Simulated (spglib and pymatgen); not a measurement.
# PdSe$_{2}$O$_{5}$ in C2/c

Space group C2/c (No. 15); a = 12.2748 Å, b = 5.6874 Å, c = 7.1467 Å, α = γ = 90.00°, β = 106.89°

| atom | site | symmetry | x | y | z |
|---|---|---|---|---|---|
| Pd | 4a | -1 | 0.0000 | 0.0000 | 0.0000 |
| Se | 8f | 1 | 0.1379 | 0.4048 | 0.3168 |
| O | 8f | 1 | 0.1277 | 0.2269 | 0.1235 |
| O | 4e | 2 | 0.0000 | 0.5438 | 0.2500 |
| O | 8f | 1 | 0.1276 | 0.2281 | 0.5027 |

Question: Decompose the zone-centre vibrations into irreducible representations and say which are IR or Raman active.

Answer: Point group 2/m, 16 atoms in the primitive cell, 48 modes. Γ = 10Ag + 11Bg + 13Au + 14Bu. Acoustic: Au + 2Bu. IR active: 12Au + 12Bu. Raman active: 10Ag + 11Bg. Silent: none. (Labels as in phonopy's character tables, standard setting.)

Coordinates from mp-4649 of the Materials Project (computed, not measured). Analysis: spglib and pymatgen, 0.01 Å.
